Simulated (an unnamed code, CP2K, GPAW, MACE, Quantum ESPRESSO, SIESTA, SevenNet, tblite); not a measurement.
# Running rock-salt LaS, size series (64 atoms) with SIESTA

Aim: run rock-salt LaS, size series (64 atoms) in SIESTA and see how near its forces come to a plane-wave reference.

Main program and level: SIESTA 5.4.2; the method is named at each step.

## (1) The starting structure

The cell holds 64 atoms: 32 La and 32 S. Cell: a = 11.708 Å, b = 11.708 Å, c = 11.708 Å, α = 90.0°, β = 90.0°, γ = 90.0°. It derives from LaS (rock-salt), repeated 2×2×2. Rock-salt LaS (a = 5.854 Å), 2 x 2 x 2 conventional cells; every coordinate displaced by a Gaussian of 0.03 Å. Then every atom was moved at random, 0.05 Å r.m.s. a Cartesian component.

The yardstick, on the same geometry:

| Property | Result |
| --- | --- |
| method | Kohn-Sham DFT, PBE, PAW, plane waves (unnamed code); cutoff 420 eV, Γ point, fermi-dirac smearing of 0.05 eV; PAW set soft_2 |
| r.m.s. force component | 0.4542 eV/Å |
| longest force | 1.847 eV/Å |
| pressure | 3.283 GPa |
| SCF cycles | 10 |
| time | 48 s on 4 threads of Arm Neoverse N1, shared host |
| CPU time | 3 min |

## (2) PBE, DZP, shift 0.01 Ry, mesh 300 Ry

Method: Kohn-Sham DFT, PBE, PseudoDojo 0.4.1 norm-conserving pseudopotentials (converted to PSML), numerical atomic orbitals (DZP), diagonalisation.

The .psml files are PseudoDojo norm-conserving potentials that we converted to this format, checked against plane waves on the same files for H, C, O, Si, Ge and Ca alone.

File input.fdf:

```
SystemLabel cell
NumberOfAtoms 64
NumberOfSpecies 2
%block ChemicalSpeciesLabel
  1 57 La
  2 16 S
%endblock ChemicalSpeciesLabel
LatticeConstant 1.0 Ang
%block LatticeVectors
  11.70800 0.00000 0.00000
  0.00000 11.70800 0.00000
  0.00000 0.00000 11.70800
%endblock LatticeVectors
PAO.BasisSize DZP
PAO.EnergyShift 0.01 Ry
XC.Functional GGA
XC.Authors PBE
MeshCutoff 300 Ry
%block kgrid_Monkhorst_Pack
  1 0 0 0.0
  0 1 0 0.0
  0 0 1 0.0
%endblock kgrid_Monkhorst_Pack
SolutionMethod diagon
OccupationFunction FD
ElectronicTemperature 580 K
SCF.Mixer.Method Pulay
SCF.Mixer.Weight 0.05
SCF.Mixer.History 8
SCF.Mix Hamiltonian
MaxSCFIterations 300
SCF.DM.Tolerance 1e-04
SCF.H.Tolerance 1.0e-3 eV
WriteForces T
Write.HirshfeldPop T
Write.VoronoiPop T
Write.DM F
Write.H F
XML.Write F
AtomicCoordinatesFormat Fractional
%block AtomicCoordinatesAndAtomicSpecies
  0.00205 0.00199 0.00234 1
  0.24187 0.00433 0.99998 2
  0.00288 0.24901 0.24711 1
  0.25018 0.24054 0.24891 2
  0.25210 0.00598 0.24980 1
  0.00354 0.99572 0.25487 2
  0.25524 0.25029 0.00891 1
  0.00430 0.25888 0.01097 2
  0.00123 0.00430 0.49854 1
  0.24728 0.99629 0.49264 2
  0.99723 0.25350 0.74793 1
  0.23993 0.24825 0.75595 2
  0.25208 0.99797 0.75456 1
  0.00521 0.00234 0.74760 2
  0.24940 0.26242 0.49040 1
  0.99863 0.25813 0.49624 2
  0.99809 0.50050 0.99361 1
  0.25251 0.50127 0.00898 2
  0.00891 0.75067 0.26415 1
  0.24041 0.74892 0.24675 2
  0.25044 0.49690 0.24773 1
  0.00068 0.49778 0.25640 2
  0.25575 0.74916 0.00310 1
  0.99934 0.75395 0.99689 2
  0.98977 0.50224 0.50340 1
  0.25798 0.50638 0.49909 2
  0.99323 0.75605 0.75363 1
  0.25225 0.75231 0.74622 2
  0.24790 0.51105 0.75431 1
  0.00177 0.48575 0.74501 2
  0.24954 0.75378 0.50237 1
  0.00221 0.74969 0.49475 2
  0.49873 0.99196 0.99943 1
  0.74434 0.00351 0.00168 2
  0.49652 0.24750 0.24521 1
  0.74511 0.25254 0.25355 2
  0.75400 0.99626 0.24459 1
  0.49957 0.00292 0.24324 2
  0.75600 0.24521 0.99985 1
  0.49944 0.25469 0.00423 2
  0.50242 0.00071 0.50268 1
  0.75481 0.99820 0.50274 2
  0.50182 0.25136 0.74718 1
  0.75444 0.24824 0.75633 2
  0.75312 0.00100 0.74687 1
  0.49459 0.00636 0.74553 2
  0.75511 0.25342 0.49735 1
  0.51080 0.25355 0.50075 2
  0.50393 0.49826 0.00185 1
  0.75496 0.50853 0.00730 2
  0.50236 0.75404 0.25301 1
  0.74544 0.74464 0.25311 2
  0.75110 0.50631 0.23928 1
  0.50149 0.49692 0.24884 2
  0.74380 0.74493 0.00316 1
  0.49994 0.74788 0.99228 2
[... 4 atom lines left out ...]
  0.75226 0.49519 0.74775 1
  0.50686 0.49751 0.74824 2
  0.75284 0.75540 0.49725 1
  0.49243 0.75381 0.50019 2
%endblock AtomicCoordinatesAndAtomicSpecies
```

On the command line:

```sh
> OMP_NUM_THREADS=1 mpirun -np 2 siesta < input.fdf > output.txt
```

The program printed:

```text
Version         : 5.4.2
reinit: System Name:
reinit: System Label: cell
initatom: Reading input for the pseudopotentials and atomic orbitals ----------
Species number:   1 Atomic number:   57 Label: La
Species number:   2 Atomic number:   16 Label: S
Ground state valence configuration (from tables):   6s02  6p00  5d01  4f00
Ground state valence configuration (from tables):   3s02  3p04  3d00  4f00
---- Processing specs for species: La
GGA--PBE XC_GGA_X_PBE--XC_GGA_C_PBE pb
Semicore shell(s) with  8 electrons included in the valence for La
---- Processing specs for species: S
GGA--PBE XC_GGA_X_PBE--XC_GGA_C_PBE pb
Semicore shell(s): 5s 5p
Fallback to non-perturbative polarization scheme for La
Please see the manual if this is not desired in principle
S pseudopotential only contains V_ls up to l=2 -- lmxkb reset.
Using PAO.SplitTailNorm
%block ChemicalSpeciesLabel
    1   57 La                      # Species index, atomic number, species label
    2   16 S                       # Species index, atomic number, species label
%endblock ChemicalSpeciesLabel
%block PAO.Basis                 # Define Basis set
La                    5                    # Species label, number of l-shells
 n=5   0   1                         # n, l, Nzeta
   3.782
   1.000
 n=6   0   2                         # n, l, Nzeta
   8.773      6.742
   1.000      1.000
 n=5   1   1                         # n, l, Nzeta
   4.413
   1.000
 n=6   1   1                         # n, l, Nzeta
   8.773
   1.000
 n=5   2   2                         # n, l, Nzeta
   7.224      5.248
   1.000      1.000
S                     2                    # Species label, number of l-shells
 n=3   0   2                         # n, l, Nzeta
   4.449      3.085
   1.000      1.000
 n=3   1   2 P   1                   # n, l, Nzeta, Polarization, NzetaPol
   5.501      3.851
   1.000      1.000
%endblock PAO.Basis
coor:   Atomic-coordinates input format  =     Fractional
siesta: System type = bulk
initatomlists: Number of atoms, orbitals, and projectors:     64  1024  1600
siesta: ******************** Simulation parameters ****************************
Total number of electrons:   544.000000
Total ionic charge:   544.000000
 Kpoints in:            1 . Kpoints trimmed:            1
siesta: k-grid: Number of k-points = 1
siesta: k-points from Monkhorst-Pack grid
siesta: k-cutoff (effective) =     5.854 Ang
siesta: k-point supercell and displacements
siesta: k-grid:     1     0     0      0.000
siesta: k-grid:     0     1     0      0.000
siesta: k-grid:     0     0     1      0.000
                     ====================================
                        Single-point calculation
                     ====================================
outcell: Unit cell vectors (Ang):
       11.708000    0.000000    0.000000
        0.000000   11.708000    0.000000
        0.000000    0.000000   11.708000
outcell: Cell vector modules (Ang)   :   11.708000   11.708000   11.708000
outcell: Cell angles (23,13,12) (deg):     90.0000     90.0000     90.0000
outcell: Cell volume (Ang**3)        :   1604.9006
Gamma-point calculation with multiply-connected orbital pairs
Gamma-point calculation with multiply-connected orbital pairs
Folding of H and S implicitly performed
Folding of H and S implicitly performed
new_DM -- step:     1
Initializing Density Matrix...
Attempting to read DM from file... Failed...
DM filled with atomic data:
InitMesh: MESH = 128 x 128 x 128 = 2097152
InitMesh: Mesh cutoff (required, used) =   300.000   330.336 Ry
stepf: Fermi-Dirac step function
        iscf     Eharris(eV)        E_KS(eV)     FreeEng(eV)     dDmax    Ef(eV) dHmax(eV)
   scf:    1   -40174.802368   -40258.477413   -40259.009906  1.830571 -3.231872  3.384301
   scf:    2   -40262.238502   -40260.415985   -40260.961775  0.019979 -3.233898  2.704987
   scf:    3   -40268.300704   -40264.891988   -40265.468065  0.051891 -3.247454  1.581886
   scf:    4   -40267.643667   -40266.560556   -40267.141019  0.043901 -3.267625  0.853108
   scf:    5   -40266.932202   -40266.773242   -40267.352946  0.016715 -3.278330  0.507509
   scf:    6   -40266.924231   -40266.858005   -40267.433026  0.011977 -3.286264  0.363016
[...]
scf:   15   -40266.977461   -40266.977354   -40267.558160  0.000182 -3.305120  0.002637
   scf:   16   -40266.977537   -40266.977447   -40267.558166  0.000235 -3.304382  0.001085
   scf:   17   -40266.977459   -40266.977453   -40267.558167  0.000028 -3.304304  0.000880
SCF Convergence by DM+H criterion
max |DM_out - DM_in|         :     0.0000283325
max |H_out - H_in|      (eV) :     0.0008798262
SCF cycle converged after 17 iterations
Using DM_out to compute the final energy and forces
siesta: E_KS(eV) =           -40266.9775
siesta: E_KS - E_eggbox =    -40266.9775
siesta: Atomic forces (eV/Ang):
     1   -0.798008    0.236591    0.015087
     2    0.553234   -0.313483   -0.137021
     3   -0.408312   -0.259845    0.637112
     4   -0.060880    1.102083    0.111687
     5   -0.117056   -0.934975   -0.367490
     6    0.136392    0.449805   -0.337479
[...]
62   -0.447903    0.499455    0.558952
    63   -0.021714   -0.190466   -0.023483
    64    0.708371   -0.248380    0.197689
----------------------------------------
   Tot    0.003670   -0.006814   -0.000775
----------------------------------------
   Max    1.632741
   Res    0.516762    sqrt( Sum f_i^2 / 3N )
----------------------------------------
   Max    1.632741    constrained
Stress tensor Voigt[x,y,z,yz,xz,xy] (kbar):      -56.76      -51.48      -54.73        0.35       -0.10       -0.11
(Free)E + p*V (eV/cell)   -40213.1425
Target enthalpy (eV/cell)   -40267.5582
siesta: Program's energy decomposition (eV):
siesta: Ebs     =     -9377.673832
siesta: Eions   =     60936.208422
siesta: Ena     =     15047.010989
siesta: Ekin    =     10484.885003
siesta: Enl     =      4791.758419
siesta: DEna    =       442.620154
siesta: DUscf   =         7.389231
siesta: Ex      =     -9221.049524
siesta: Ec      =      -883.383304
siesta: Exc     =    -10104.432828
siesta: Eharris =    -40266.977459
siesta: Etot    =    -40266.977453
siesta: FreeEng =    -40267.558167
siesta: Final energy (eV):
siesta:  Band Struct. =   -9377.673832
siesta:       Kinetic =   10484.885003
siesta:       Hartree =    3731.838061
siesta:         Exch. =   -9221.049524
siesta:         Corr. =    -883.383304
siesta:   Exch.-corr. =  -10104.432828
siesta:  Ion-electron =  -19192.000855
siesta:       Ion-ion =  -25187.266835
siesta:         Total =  -40266.977453
siesta:         Fermi =      -3.304304
siesta: Stress tensor (static) (eV/Ang**3):
siesta:    -0.035430   -0.000070   -0.000061
siesta:    -0.000070   -0.032129    0.000216
siesta:    -0.000061    0.000216   -0.034159
siesta: Cell volume =       1604.900607 Ang**3
siesta: Pressure (static):
siesta:                Solid            Molecule  Units
siesta:           0.00036928          0.00016229  Ry/Bohr**3
siesta:           0.03390595          0.01490119  eV/Ang**3
siesta:          54.32332783         23.87433357  kBar
    Orbital volume contribution        =          70.072243 eV
    (Free)E + p_basis*V_orbitals       =      -40197.485924 eV
    (Free)Eharris+ p_basis*V_orbitals  =      -40197.485930 eV
Hirshfeld Atomic Populations:
Atom #   charge [q] valence [e]  Species
     1     0.164330   10.835670  La
     2    -0.150824    6.150824  S
     3     0.145644   10.854356  La
     4    -0.158789    6.158789  S
     5     0.144843   10.855157  La
     6    -0.152188    6.152188  S
     7     0.146792   10.853208  La
     8    -0.154068    6.154068  S
     9     0.151157   10.848843  La
    10    -0.149658    6.149658  S
    11     0.148160   10.851840  La
    12    -0.151501    6.151501  S
[...]
--------------------
 Total    -0.000028
Voronoi Atomic Populations:
Atom #   charge [q] valence [e]  Species
[...]
59     0.203942   10.796058  La
    60    -0.213011    6.213011  S
    61     0.194412   10.805588  La
    62    -0.216858    6.216858  S
    63     0.208365   10.791635  La
    64    -0.210080    6.210080  S
--------------------
 Total    -0.000029
```

Banners, paths, timers and routine set-up lines are dropped from the logs unmarked, and long logs keep their key lines alone; longer cuts are marked.

Against the reference:

```
r.m.s. force component                  : 0.5168 eV/Å
r.m.s. difference of force components   : 117.3 meV/Å
longest difference of force vectors     : 348.4 meV/Å
force difference over r.m.s. force      : 25.82 %
slope of forces against the reference's : 1.114
correlation of force components         : 0.979
pressure                                : 5.432 GPa
pressure difference                     : 2.149 GPa
```

This run lies far from the reference in forces at the same functional.

Length of the force difference by element (eV/Å):

```
element  atoms  mean  most
     La     32  0.22  0.35
      S     32  0.16  0.34
```

A closer look about S24, picked at random: 9 atoms, nearest first, numbered in the order of the input, with positions taken from that point.

```csv
atom,x,y,z,distance (Å),bonds,Hirshfeld charge (e),Fx,Fy,Fz (eV/Å)
S24,0.00,0.00,0.00,0.00,6,-0.15,0.09,-0.03,0.50
La27,-0.07,0.02,-2.85,2.85,6,0.16,0.65,-0.63,-0.66
La1,0.03,2.90,0.06,2.90,6,0.16,-0.80,0.24,0.02
La17,-0.01,-2.97,-0.04,2.97,6,0.16,0.24,0.27,0.25
La55,-2.99,-0.11,0.07,2.99,6,0.15,0.37,1.07,-0.29
La23,3.00,-0.06,0.07,3.00,6,0.14,-0.15,0.23,-0.69
La19,0.11,-0.04,3.13,3.13,6,0.16,-1.46,-0.16,-1.43
S50,-2.86,-2.87,0.12,4.06,6,-0.15,-0.20,-1.02,-1.63
S20,2.82,-0.06,2.93,4.07,6,-0.15,1.14,0.09,0.44
```

Forces lie 26 % from the reference's.

## (3) Outcome

| Item | Value |
| --- | --- |
| force difference from the reference | SIESTA PBE, DZP, shift 0.01 Ry, mesh 300 Ry, 26 % |

In words: The PBE run in local orbitals differs by 26 % (SIESTA PBE, DZP, shift 0.01 Ry, mesh 300 Ry); basis, grid and potentials can all enter. SIESTA PBE, DZP, shift 0.01 Ry, mesh 300 Ry stiffens the forces by a factor of 1.11 while following their directions (correlation 0.979). In pressure, SIESTA PBE, DZP, shift 0.01 Ry, mesh 300 Ry misses by +2.1 GPa, at the same functional. The reference's pressure of 3.3 GPa belongs to a cell and atoms that aren't relaxed at this level. The electronic-structure runs sample only Γ, in a cell whose shortest periodic width is 12 Å, which is coarse for a cell with partly filled levels. Spin–orbit coupling is left out, which matters for the levels of the heavy elements.

[Also dropped from logs without a mark: logging warnings of Python, and SIESTA's first energy breakdown and zero terms.]

[Logs are printed without paths, hosts, clocks, repeated set-up lines and the standing remarks that a program may print on its own settings, such as how far it seeks lower states.]

[Hosts, paths, dates, database ids (printed as entryN), source tags and the programs' standing remarks are cut or masked in the printed files.]

[This study's Quantum ESPRESSO runs used version 7.5.]
